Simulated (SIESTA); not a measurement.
SIESTA run on YN (Fm-3m, 2 atoms in the cell): self-consistent single point.

Level of theory: LDA PW92, numerical atomic orbitals DZP, PseudoDojo LDA standard norm-conserving potentials (rewritten from UPF to PSML) (SIESTA).

```
CELL_PARAMETERS angstrom
      0.00000     2.49170     2.49170
      2.49170     0.00000     2.49170
      2.49170     2.49170     0.00000
ATOMIC_POSITIONS crystal
  Y  0.00000 0.00000 0.00000
  N  0.50000 0.50000 0.50000
```

Reference input (self-consistent single point, DFT, GGA PBE, numerical atomic orbitals DZP, PseudoDojo PBE standard norm-conserving potentials (rewritten from UPF to PSML)): XC.functional = GGA; XC.authors = PBE; potentials = PseudoDojo PBE standard; PAO.BasisSize = DZP; PAO.EnergyShift = 0.005 Ry; MeshCutoff = 350 Ry; kgrid.MonkhorstPack = 6 6 6; OccupationFunction = MP; OccupationMPOrder = 0; ElectronicTemperature = 3156.43 K; MaxSCFIterations = 150; SCF.Mixer.Method = Broyden. This run's input differs from it in these lines:

```diff
@@ -1,2 +1,2 @@
-# files in the folder: Y.psml N.psml (PseudoDojo PBE standard)
+# files in the folder: Y.psml N.psml (PseudoDojo LDA standard)
 SystemName  YN
@@ -22,4 +22,4 @@
 
-XC.functional                GGA
-XC.authors                   PBE
+XC.functional                LDA
+XC.authors                   PW92
 PAO.BasisSize                DZP
```

The program printed (abridged):

```
        iscf     Eharris(eV)        E_KS(eV)     FreeEng(eV)     dDmax    Ef(eV) dHmax(eV)
   scf:    1    -1376.494277    -1392.208007    -1392.208007  1.780470 -8.237693 11.089273
   scf:    2    -1399.168325    -1396.699402    -1396.700194  0.184490 -7.589760  2.602011
   scf:    3    -1397.019533    -1397.004129    -1397.009040  0.089652 -7.379174  0.467722
   scf:    4    -1396.945321    -1396.994467    -1396.998171  0.043878 -7.498216  0.766693
   scf:    5    -1397.009495    -1397.016676    -1397.021717  0.034673 -7.433521  0.180155
   scf:    6    -1397.018712    -1397.018333    -1397.023172  0.005997 -7.445560  0.017503
   scf:    7    -1397.018229    -1397.018290    -1397.023188  0.002774 -7.442259  0.008780
   scf:    8    -1397.018304    -1397.018299    -1397.023192  0.000598 -7.442567  0.000798
   scf:    9    -1397.018295    -1397.018297    -1397.023192  0.000075 -7.442475  0.000084
   scf:   10    -1397.018297    -1397.018297    -1397.023192  0.000010 -7.442478  0.000058
SCF Convergence by DM+H criterion
max |DM_out - DM_in|         :     0.0000098346
max |H_out - H_in|      (eV) :     0.0000577558
SCF cycle converged after 10 iterations

Using DM_out to compute the final energy and forces

siesta: E_KS(eV) =            -1397.0183

siesta: E_KS - E_eggbox =     -1397.0183

siesta: Atomic forces (eV/Ang):
     1   -0.000000   -0.000000   -0.000000
     2   -0.000000   -0.000000    0.000000
   Tot   -0.000000   -0.000000   -0.000000
   Max    0.000000
   Res    0.000000    sqrt( Sum f_i^2 / 3N )
   Max    0.000000    constrained

Stress tensor Voigt[x,y,z,yz,xz,xy] (kbar):      134.09      134.09      134.09       -0.00       -0.00       -0.00
(Free)E + p*V (eV/cell)    -1399.6126
Target enthalpy (eV/cell)    -1397.0232

siesta: Program's energy decomposition (eV):
siesta: FreeEng =     -1397.023192

   [... lines left out ...]
siesta:     0.083694   -0.000000   -0.000000
siesta:    -0.000000    0.083694   -0.000000
siesta:    -0.000000   -0.000000    0.083694

siesta: Cell volume =         30.939633 Ang**3

siesta: Pressure (static):
siesta:                Solid            Molecule  Units
siesta:          -0.00091154         -0.00091154  Ry/Bohr**3
siesta:          -0.08369358         -0.08369358  eV/Ang**3
siesta:        -134.09189575       -134.09189575  kBar
```

The run converged in 10 iterations. Against the reference run the pressure goes from -5.48 to -13.41 GPa and the gap on the mesh goes from 0.160 to 0.093 eV.

The starting cell comes from a database of computed structures (which also holds hypothetical and non-ambient phases and stackings), without a prior relaxation at this level. Its lattice was rescaled by a random factor within 2.5 % of one. Values carry the incompleteness of an atom-centred basis. With a pressure of about -13 GPa the cell is away from its equilibrium volume at this level.

Cost on one core of a shared machine: roughly 30 s.
